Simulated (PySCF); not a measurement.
Gas-phase reaction: 2 GeCl3 + 4 F2 → 2 GeF4 + 3 Cl2

Computed with PySCF and rigid-rotor harmonic-oscillator thermochemistry at 1 bar. † marks an energy on the PBE0/def2-TZVP geometry and frequencies; other levels use their own. 6-31G* has spherical d functions here. Open shells (unrestricted): GeCl3 (multiplicity 2); the rest are closed-shell singlets. B3LYP is the form with VWN-RPA correlation. Ge: all electrons, no relativistic terms. GeCl3: computed as isolated molecules; such fragments, hydroxides, amides, oligomers or adducts are transient or little studied in the gas. The harmonic model lacks anharmonicity and excited electronic states, which grow with temperature; levels with a mode under 35 cm⁻¹ are left out.

ΔH° and ΔS° at 298 K: B3LYP/6-31G* -1718 kJ, -209 J/K; HF/def2-TZVP† -2033 kJ, -205 J/K; PBE/def2-TZVP† -1749 kJ, -205 J/K; PBE0/def2-QZVP† -1878 kJ, -205 J/K; PBE0/def2-TZVP -1845 kJ, -205 J/K; ωB97M-V/def2-TZVP† -1884 kJ, -205 J/K.

Q: With the heat capacities included, give log10 K (1 bar) at 500, 800, 1000, 1200, 2000 K from B3LYP/6-31G*, HF/def2-TZVP†, PBE/def2-TZVP†, PBE0/def2-QZVP†, PBE0/def2-TZVP, ωB97M-V/def2-TZVP†.

A: 
| T (K) | B3LYP/6-31G* | HF/def2-TZVP† | PBE/def2-TZVP† | PBE0/def2-QZVP† | PBE0/def2-TZVP | ωB97M-V/def2-TZVP† |
|---|---|---|---|---|---|---|
| 500 | 168.6 | 201.6 | 172.0 | 185.5 | 182.0 | 186.1 |
| 800 | 101.3 | 122.0 | 103.5 | 111.9 | 109.8 | 112.3 |
| 1000 | 78.9 | 95.5 | 80.7 | 87.5 | 85.8 | 87.8 |
| 1200 | 64.0 | 77.9 | 65.6 | 71.2 | 69.7 | 71.4 |
| 2000 | 34.3 | 42.7 | 35.3 | 38.7 | 37.8 | 38.8 |
